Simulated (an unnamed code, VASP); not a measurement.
**Hf3Cu in two plane-wave programs**

Wanted: the spread between two codes on one cell, functional and k mesh. The cell is generated by rule, not measured, and may not be a known phase. The cell is taken from a series of runs on this material, whose earlier steps may have relaxed, scaled, displaced or heated it; both programs get it as it stands.

Calculated with the unnamed code; plane waves, with VASP 6.6.1 beside it; PBE with D3(BJ).

The structure was built from a prototype and need not be the compound's stable phase.

## (1) The starting structure

The structure is trigonal, space group R-3c (No. 167). Conventional cell: a = 5.976 Å, b = 5.976 Å, c = 14.637 Å, α = 90.00°, β = 90.00°, γ = 120.00°. Nearest to Hf lie 3 Cu at 2.77 to 3.00 Å and 8 Hf at 3.00 to 3.01 Å. Cu has 9 Hf at 2.77 to 3.00 Å nearest. Farther neighbours are not listed.

Coordinates:

```xyz
8
Lattice="4.2255 4.2255 0.0000 4.2255 0.0000 4.2255 4.2255 0.0000 -4.2255" Properties=species:S:1:pos:R:3 pbc="T T T"
Hf    8.4509    1.9572   -1.9572
Hf    8.4509    2.2683    1.9572
Hf    1.9572    0.0000    1.9572
Hf    2.2683    0.0000   -1.9572
Hf    2.2683    2.2683    0.0000
Hf    6.1826    1.9572    0.0000
Cu    4.2255    0.0000    0.0000
Cu    0.0000    0.0000    0.0000
```

## (2) VASP: relaxation of cell and atoms, PBE with D3(BJ)

The relaxed volume is the usual yardstick between codes: in a stiff, nearly cubic crystal its relative difference is about their pressure difference at one cell divided by the bulk modulus.

Lines of VASP's logs that name or quote its potential files are left out.

File INCAR:

```
SYSTEM = Hf3Cu
PREC = Accurate
ENCUT = 600
EDIFF = 1E-07
NELM = 120
ISMEAR = 1
SIGMA = 0.2
LREAL = .FALSE.
ALGO = Normal
GGA = PE
IVDW = 12
NBANDS = 50
LASPH = .TRUE.
LORBIT = 11
LWAVE = .FALSE.
LCHARG = .FALSE.
ISIF = 3
IBRION = 2
NSW = 80
EDIFFG = -0.005
GGA_COMPAT = .FALSE.
NELMIN = 4
KPAR = 2
```

File POSCAR:

```
Hf3Cu
1.0
    4.2254720000      4.2254720000      0.0000000000
    4.2254720000      0.0000000000      4.2254720000
    4.2254720000      0.0000000000     -4.2254720000
Hf Cu
6 2
Direct
    0.4631844679      0.5368156504      0.9999998817
    0.5368157687      0.9631842313      0.5000000000
    0.0000000000      0.4631844679      0.0000000000
    0.0000000000      0.0368156504      0.5000001183
    0.5368157687      0.0000000000      0.0000000000
    0.4631844679      0.5000000000      0.5000000000
    0.0000000000      0.5000000000      0.5000000000
    0.0000000000      0.0000000000      0.0000000000
```

File KPOINTS:

```
Automatic mesh
0
Gamma
8 8 8
0 0 0
```

Potentials, in the order of the species: Hf_pv and Cu (PBE family, release 64).

The run is started by

```bash
mpirun -np 2 vasp_std
```

Numbers of over 12 decimals in the logs are rounded to 6 here.

The log of the run:

```text
[banner, memory and clock lines left out]
running    2 mpi-ranks, on    1 nodes
 distrk:  each k-point on    1 cores,    2 groups
 distr:  one band on    1 cores,    1 groups

 POSCAR found type information on POSCAR HfCu
 POSCAR found :  2 types and       8 ions
 LDA part: xc-table for (Slater+PW92), standard interpolation
 POSCAR, INCAR and KPOINTS ok, starting setup
 FFT: planning ... GRIDC
 FFT: planning ... GRID_SOFT
 FFT: planning ... GRID
 WAVECAR not read
 entering main loop
       N       E                     dE             d eps       ncg     rms          rms(c)
DAV:   1     0.858911358451E+03    0.85891E+03   -0.42756E+04  6516   0.206E+03
DAV:   2     0.204636173188E+02   -0.83845E+03   -0.81715E+03  6646   0.548E+02
DAV:   3    -0.659665721525E+02   -0.86430E+02   -0.79992E+02  8448   0.154E+02
DAV:   4    -0.732592953621E+02   -0.72927E+01   -0.69454E+01 10920   0.426E+01
DAV:   5    -0.734408400968E+02   -0.18154E+00   -0.17864E+00  9448   0.641E+00    0.136E+02
DAV:   6    -0.909892844058E+02   -0.17548E+02   -0.31237E+02  8902   0.296E+02    0.579E+01
DAV:   7    -0.677017437816E+02    0.23288E+02   -0.19961E+02  9220   0.946E+01    0.442E+01
DAV:   8    -0.664510747949E+02    0.12507E+01   -0.23616E+01  8862   0.636E+01    0.565E+00
DAV:   9    -0.663884534520E+02    0.62621E-01   -0.33030E+00 10992   0.163E+01    0.196E+00
DAV:  10    -0.663870188523E+02    0.14346E-02   -0.24794E-01  9600   0.266E+00    0.153E+00
DAV:  11    -0.663818140340E+02    0.52048E-02   -0.88188E-03  9680   0.694E-01    0.834E-01
DAV:  12    -0.663754496285E+02    0.63644E-02   -0.17187E-02 10272   0.200E+00    0.395E-01
DAV:  13    -0.663760264388E+02   -0.57681E-03   -0.22904E-03  9384   0.400E-01    0.368E-01
DAV:  14    -0.663754216370E+02    0.60480E-03   -0.10588E-03  9352   0.471E-01    0.116E-01
DAV:  15    -0.663753348835E+02    0.86754E-04   -0.47086E-04 10904   0.222E-01    0.863E-02
DAV:  16    -0.663753424040E+02   -0.75205E-05   -0.47565E-05  9208   0.350E-02    0.795E-02
DAV:  17    -0.663753270483E+02    0.15356E-04   -0.21847E-05  9272   0.721E-02    0.332E-02
DAV:  18    -0.663753236289E+02    0.34194E-05   -0.11501E-05  9712   0.379E-02    0.974E-03
DAV:  19    -0.663753234343E+02    0.19456E-06   -0.12290E-06  7232   0.614E-03    0.613E-03
DAV:  20    -0.663753232156E+02    0.21872E-06   -0.12170E-07  4112   0.604E-03    0.311E-03
DAV:  21    -0.663753231173E+02    0.98247E-07   -0.17050E-07  4336   0.522E-03
   1 F= -.70300030E+02 E0= -.70298158E+02  d E =-.703000E+02
[... from here on, the cycles between the ionic steps are left out ...]
   2 F= -.70309348E+02 E0= -.70307714E+02  d E =-.931769E-02
   3 F= -.70314101E+02 E0= -.70312578E+02  d E =-.140708E-01
   4 F= -.70314730E+02 E0= -.70313236E+02  d E =-.628619E-03
   5 F= -.70314777E+02 E0= -.70313279E+02  d E =-.676548E-03
   6 F= -.70315537E+02 E0= -.70314064E+02  d E =-.759547E-03
   7 F= -.70316953E+02 E0= -.70315540E+02  d E =-.217569E-02
   8 F= -.70317073E+02 E0= -.70315679E+02  d E =-.229583E-02
   9 F= -.70317171E+02 E0= -.70315805E+02  d E =-.977549E-04
  10 F= -.70317179E+02 E0= -.70315807E+02  d E =-.105376E-03
  11 F= -.70317146E+02 E0= -.70315796E+02  d E =0.325514E-04
 trial-energy change:    0.000033  1 .order    0.000030   -0.000120    0.000180
 step:   0.6484(harm=  0.6686)  dis= 0.00002  next Energy=   -70.317202 (dE=-0.231E-04)
 bond charge predicted
       N       E                     dE             d eps       ncg     rms          rms(c)
DAV:   1    -0.663998311908E+02    0.21535E-02   -0.19552E-02  8262   0.119E+00    0.346E-01
DAV:   2    -0.663998386319E+02   -0.74412E-05   -0.73531E-03  9750   0.142E+00    0.204E-01
DAV:   3    -0.663992901542E+02    0.54848E-03   -0.37903E-03  8756   0.105E+00    0.910E-02
DAV:   4    -0.663992085806E+02    0.81574E-04   -0.32801E-04  9562   0.244E-01    0.468E-02
DAV:   5    -0.663991992287E+02    0.93519E-05   -0.34757E-05 10688   0.438E-02    0.323E-02
DAV:   6    -0.663991987605E+02    0.46822E-06   -0.38455E-06  9628   0.130E-02    0.505E-03
DAV:   7    -0.663991987332E+02    0.27258E-07   -0.77209E-07  6732   0.493E-03
  12 F= -.70317201E+02 E0= -.70315838E+02  d E =-.223537E-04
 curvature:  -0.50 expect dE=-0.540E-06 dE for cont linesearch -0.271E-06
 trial: gam=-0.10459 g(F)=  0.158E-07 g(S)=  0.106E-05 ort = 0.763E-05 (trialstep = 0.147E+01)
 search vector abs. value=  0.660E-06
 reached required accuracy - stopping structural energy minimisation
```

Hardware: 2 MPI ranks of Intel Xeon Platinum 8488C (Sapphire Rapids), shared host.

From OUTCAR (step 2):

```text
ion  position               nearest neighbor table
   1  0.463  0.537  1.000-   8 2.77   6 3.00   7 3.00   4 3.00   6 3.00   7 3.00   4 3.00   3 3.01
                             3 3.01   5 3.01   5 3.01   8 3.21
   2  0.537  0.963  0.500-   7 2.77   3 3.00   5 3.00   5 3.00   8 3.00   8 3.00   3 3.00   6 3.01
                             4 3.01   4 3.01   6 3.01   7 3.21
   3  0.000  0.463  0.000-   8 2.77   2 3.00   7 3.00   6 3.00   7 3.00   6 3.00   2 3.00   5 3.01
                             1 3.01   1 3.01   5 3.01   8 3.21
   4  0.000  0.037  0.500-   7 2.77   5 3.00   8 3.00   1 3.00   8 3.00   5 3.00   1 3.00   6 3.01
                             6 3.01   2 3.01   2 3.01   7 3.21
   5  0.537  0.000  0.000-   8 2.77   4 3.00   2 3.00   2 3.00   7 3.00   7 3.00   4 3.00   3 3.01
                             1 3.01   1 3.01   3 3.01   8 3.21
   6  0.463  0.500  0.500-   7 2.77   1 3.00   3 3.00   3 3.00   8 3.00   8 3.00   1 3.00   2 3.01
                             4 3.01   4 3.01   2 3.01   7 3.21
   7  0.000  0.500  0.500-   2 2.77   4 2.77   6 2.77   1 3.00   3 3.00   3 3.00   5 3.00   5 3.00
                             1 3.00   6 3.21   4 3.21   2 3.21
   8  0.000  0.000  0.000-   5 2.77   1 2.77   3 2.77   4 3.00   6 3.00   6 3.00   2 3.00   2 3.00
                             4 3.00   3 3.21   1 3.21   5 3.21

  LATTYP: Found a face centered cubic cell.
 ALAT       =     8.4509440000

 Subroutine GETGRP returns: Found 12 space group operations
 (whereof  6 operations were pure point group operations)

The static configuration has the point symmetry D_3 .
 The point group associated with its full space group is D_3d.

 Found     65 irreducible k-points:

   k-points           NKPTS =     65   k-points in BZ     NKDIM =     65   number of bands    NBANDS=     50

   dimension x,y,z NGX =    48 NGY =   48 NGZ =   48
   dimension x,y,z NGXF=    96 NGYF=   96 NGZF=   96

   ENCUT  =  600.0 eV  44.10 Ry    6.64 a.u.  11.93 11.93 11.93*2*pi/ulx,y,z

   NELECT =      82.0000    total number of electrons

 k-points in reciprocal lattice and weights: Automatic mesh
   0.00000000  0.00000000  0.00000000       0.002
   0.12500000  0.00000000  0.00000000       0.012
   0.25000000  0.00000000  0.00000000       0.012
   0.37500000  0.00000000  0.00000000       0.012
   0.50000000  0.00000000  0.00000000       0.006
   0.00000000  0.12500000  0.00000000       0.012
   0.00000000  0.00000000 -0.12500000       0.004
   0.25000000  0.12500000  0.00000000       0.023
   0.12500000  0.12500000  0.25000000       0.012
[...]
0.37500000  0.25000000 -0.25000000       0.023
  -0.25000000  0.25000000  0.25000000       0.012

 Edisp (eV)   -3.91516

 average (electrostatic) potential at core
       1 -36.4890       2 -36.4890       3 -36.4890       4 -36.4890       5 -36.4890
       6 -36.4890       7 -66.1400       8 -66.1400

 E-fermi :   5.4415

 k-point     1 :       0.0000    0.0000    0.0000
  band No.  band energies     occupation
    ...
     35       4.5265      2.00000
     36       4.5265      2.00000
     37       4.5706      2.00000
     38       4.7863      2.00004
     39       4.7863      2.00004
     40       5.5350      0.29675
     41       5.9395     -0.00242
     42       5.9395     -0.00242
     43       6.1115     -0.00002
     44       6.4759     -0.00000
    ...

 k-point     2 :       0.1250    0.0000    0.0000
  band No.  band energies     occupation
    ...
     36       4.5130      2.00000
     37       4.5735      2.00000
     38       4.6114      2.00000
     39       4.8925      2.00072
     40       5.3831      1.47184
     41       5.6718     -0.06909
     42       5.8266     -0.02019
     43       6.2061     -0.00000
     44       6.2234     -0.00000
     45       6.4937     -0.00000
    ...

 k-point     3 :       0.2500    0.0000    0.0000
  band No.  band energies     occupation
    ...
     37       4.4751      2.00000
     38       4.6514      2.00000
     39       5.0794      2.02805
     40       5.1521      2.05985
     41       5.4451      0.96949
     42       5.5478      0.22608
     43       5.9111     -0.00445
     44       6.3124     -0.00000
     45       6.5060     -0.00000
     46       6.5601     -0.00000
    ...

 Edisp (eV)   -3.91800

  Total       0.00738     0.00738     0.00738     0.00147    -0.00147     0.00147
  in kB       0.07820     0.07820     0.07820     0.01562    -0.01562     0.01562
  external pressure =        0.08 kB  Pullay stress =        0.00 kB

  energy-cutoff  :      600.00
  volume of cell :      151.12
      direct lattice vectors                 reciprocal lattice vectors
     4.194582596  4.194582596 -0.000000000     0.001850592  0.236552152 -0.001850592
     4.194582596 -0.000000000  4.194582596     0.118276076 -0.118276076  0.120126668
     4.261255798 -0.066673202 -4.261255798     0.116425484 -0.116425484 -0.116425484

 POSITION                                       TOTAL-FORCE (eV/Angst)
 -----------------------------------------------------------------------------------
      8.45584      1.85846     -1.99181         0.000000     -0.000165      0.000165
      8.42250      2.23611      1.89180        -0.000000      0.000165     -0.000165
      1.92513     -0.00000      1.92513        -0.000165      0.000000     -0.000165
      2.30279     -0.03334     -1.95847         0.000165      0.000000      0.000165
      2.26945      2.26945     -0.00000         0.000165      0.000165     -0.000000
      6.15305      1.89180     -0.03334        -0.000165     -0.000165     -0.000000
      4.22792     -0.03334     -0.03334         0.000000      0.000000     -0.000000
      4.26126     -0.06667     -4.26126         0.000000      0.000000     -0.000000
 -----------------------------------------------------------------------------------
    total drift:                               -0.000440     -0.000440     -0.000000

  FREE ENERGIE OF THE ION-ELECTRON SYSTEM (eV)
  ---------------------------------------------------
  free  energy   TOTEN  =       -70.3172010185 eV

  energy  without entropy=      -70.3131129307  energy(sigma->0) =      -70.31583832

 reached required accuracy - stopping structural energy minimisation

 total charge
# of ion       s       p       d       tot
------------------------------------------
    1        0.409   6.369   1.668   8.445
    2        0.409   6.369   1.668   8.445
    3        0.409   6.369   1.668   8.445
    4        0.409   6.369   1.668   8.445
    5        0.409   6.369   1.668   8.445
    6        0.409   6.369   1.668   8.445
    7        0.495   0.419   9.077   9.991
    8        0.495   0.419   9.077   9.991
--------------------------------------------------
tot          3.441  39.051  28.161  70.653

[... 3 further parts left out ...]
```

Dispersion corrections of this kind ignore metallic screening and tend to overbind metals.

[end of part 1 of 2]

[Lines on the potential files, build, host, timing and source positions are cut from VASP's logs without a mark.]

[Logs are printed without paths, hosts, clocks, repeated set-up lines and the standing remarks that a program may print on its own settings, such as how far it seeks lower states.]

[Hosts, paths, dates, database ids (printed as entryN), source tags and the programs' standing remarks are cut or masked in the printed files.]

[VASP runs that did not converge can be left out without a line of their own.]
